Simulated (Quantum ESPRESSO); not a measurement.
## How a calculation on Cu2Se (F-43m, 3 atoms in the cell) responds to its settings

```xyz
3
Lattice="0.0000 2.8648 2.8648 2.8648 0.0000 2.8648 2.8648 2.8648 0.0000" Properties=species:S:1:pos:R:3 pbc="T T T"
Cu     2.8648     2.8648     2.8648
Cu     1.4324     1.4324     1.4324
Se     0.0000     0.0000     0.0000
```

Base run A: LDA (PZ), PSlibrary PAW (LDA) pseudopotentials (Quantum ESPRESSO), self-consistent single point.

Its settings: ecutwfc = 55 Ry; ecutrho = 330 Ry; occupations = smearing; smearing = methfessel-paxton; degauss = 0.0147 Ry; potentials = {Cu: Cu.pz-dn-kjpaw_psl.1.0.0.UPF, Se: Se.pz-n-kjpaw_psl.1.0.0.UPF}; K_POINTS = automatic 8 8 8 0 0 0; conv_thr = 1e-10 Ry; mixing_beta = 0.4.

The starting cell comes from a database of computed structures (which also holds hypothetical and non-ambient phases and stackings), without a prior relaxation at this level. Its lattice was rescaled by a random factor within 2.5 % of one. Spin polarisation is off. In the base run, with a pressure of about -6 GPa the cell is away from its equilibrium volume at this level. The run gives no clean gap (levels at the Fermi energy touch, overlap or are partly filled at this smearing), which alone does not show that the compound is a metal.

A dash stands where there is no value to compare (another energy zero or no entropy term, no result, no spin, no clean gap, or a mesh too coarse for one). 

Runs:
- B: HUBBARD: default → ortho-atomic; U Cu-3d 1 eV [LDA (PZ)+U]
- C: HUBBARD: default → ortho-atomic; U Cu-3d 2 eV [LDA (PZ)+U]
- D: HUBBARD: default → ortho-atomic; U Cu-3d 3 eV [LDA (PZ)+U]
- E: HUBBARD: default → ortho-atomic; U Cu-3d 4 eV [LDA (PZ)+U]
- F: HUBBARD: default → ortho-atomic; U Cu-3d 5 eV [LDA (PZ)+U]
- G: HUBBARD: default → ortho-atomic; U Cu-3d 6 eV [LDA (PZ)+U]
- H: HUBBARD: default → ortho-atomic; U Cu-3d 7 eV [LDA (PZ)+U]
- I: HUBBARD: default → ortho-atomic; U Cu-3d 8 eV [LDA (PZ)+U]

```
run  pressure (GPa)  Hubbard energy (eV/atom)
---  --------------  ------------------------
A             -5.65                         –
B             -5.29                     0.084
C             -4.88                     0.156
D             -4.44                     0.219
E             -3.97                     0.274
F             -3.49                     0.321
G             -3.01                     0.362
H             -2.51                     0.398
I             -2.01                     0.430
```

Run B against A: The pressure goes from -5.65 to -5.29 GPa.

Run I against A: The pressure goes from -5.65 to -2.01 GPa.
